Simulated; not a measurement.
Molecule: AlF, charge 0, multiplicity 3. This is an excited triplet: at this geometry the singlet lies 3.28 eV lower at CCSD(T)/CBS(aug-cc-pV(T+d)Z,aug-cc-pV(Q+d)Z). SMILES: [F][Al]
Structure (B3LYP-D3(BJ)/def2-TZVP minimum search):
```xyz
2

Al     0.0000     0.0000    -0.6815
F      0.0000     0.0000     0.9844
```
Charge 0, spin multiplicity 3.

Parts of the frozen-core correlation energy in cc-pV(D+d)Z (hartree). Frozen orbitals: 6; correlated occupied orbitals by spin: 6 and 4; virtual: 25 and 27. Open shells are spin-unrestricted. No spin-orbit coupling. Non-relativistic.

| term | value |
|---|---|
| reference (HF) | -341.33795 |
| MP2 opposite-spin | … |
| MP2 same-spin | -0.06053 |
| CCSD correlation | … |
| (T) | … |
| CCSDT minus CCSD(T) | -0.00035 |
| CCSDT(Q) minus CCSD(T) | -0.00085 |
| T1 diagnostic | 0.019 |
| largest doubles amplitude | 0.040 |
| <S^2> of the reference | 2.001 |

Q: Some entries are withheld; supply them.

A: 
- MP2 opposite-spin, value: -0.15243
- CCSD correlation, value: -0.21692
- (T), value: -0.00368
